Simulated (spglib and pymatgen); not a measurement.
**Tm5(In2Pd)2 structure problem**

The cell below is in an arbitrary setting: basis, origin, orientation and order of atoms are not standard.

```xyz
22
Lattice="-17.3981 2.1264 4.4533 18.3053 -1.9609 -0.9880 1.7318 8.1646 2.8675" Properties=species:S:1:pos:R:3 pbc="T T T"
In    -9.2787     1.5915     3.0049
In     1.0913     8.1028     3.6898
In    -3.9393     7.6638     5.0278
In    11.7658     2.7483     1.1509
In     4.2106     1.2731     3.1994
In     3.1276     4.4015     3.3335
In     8.1582     4.8405     1.9955
In    -0.8163     3.2322     4.4218
Pd     6.9923     1.7971     2.4461
Pd    13.8001     0.5818     0.7218
Pd    -1.3335     6.4813     4.4021
Pd     5.5524     6.0230     2.6212
Tm    11.2621     5.2717     3.0177
Tm     5.9072    -0.5167     0.9852
Tm    -2.7732     0.7274     3.1984
Tm    -6.1079     2.1622     4.0029
Tm    -3.4201     4.8564     3.1706
Tm   -12.1378     5.7387     5.4108
Tm     1.2435     2.1699     2.0779
Tm     0.1237     5.4505     2.2144
Tm     4.0952     7.0538     4.8089
Tm    -8.8031     4.3039     4.6062
```

Problem. Reduce this cell to its standard setting and name the space group.

Solution. Orthorhombic, point group mmm, Pearson symbol oP22; the primitive cell holds 22 atoms. Sites, in one of the equivalent choices of origin:

Space group Pbam (No. 55); a = 8.064 Å, b = 18.084 Å, c = 3.586 Å, α = β = γ = 90.00°

| atom | site | symmetry | x | y | z |
|---|---|---|---|---|---|
| Tm | 2a | ..2/m | 0.0000 | 0.0000 | 0.0000 |
| Tm | 4g | ..m | 0.2387 | 0.2196 | 0.0000 |
| Tm | 4g | ..m | 0.1119 | 0.4172 | 0.0000 |
| In | 4h | ..m | 0.2869 | 0.0686 | 0.5000 |
| In | 4h | ..m | 0.4170 | 0.3516 | 0.5000 |
| Pd | 4h | ..m | 0.0237 | 0.3032 | 0.5000 |

Structure: Materials Project mp-1191268, relaxed with DFT. Worked out with spglib and pymatgen to 0.01 Å.
